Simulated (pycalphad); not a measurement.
All values are pycalphad results on the COST 507 light-alloy database (1999) (1 atm), not direct measurements. The data set is of 1999 and partly superseded. Diffusion is slow at the low end, where real alloys seldom reach equilibrium.

### Question
How does the equilibrium phase assembly of Zn-9.16Cu (wt.%) change on cooling from 577 °C to 37 °C?

### Answer
```tsv
T (°C)	phases above	phases below
573.5	liquid	hcp + liquid
421.3	hcp + liquid	hcp + hcp (Zn)
```
Changes were sought between steps of 20 K, so a narrower field can be missed.

In Cu-Zn the hcp model also describes the ε phase near CuZn₄.
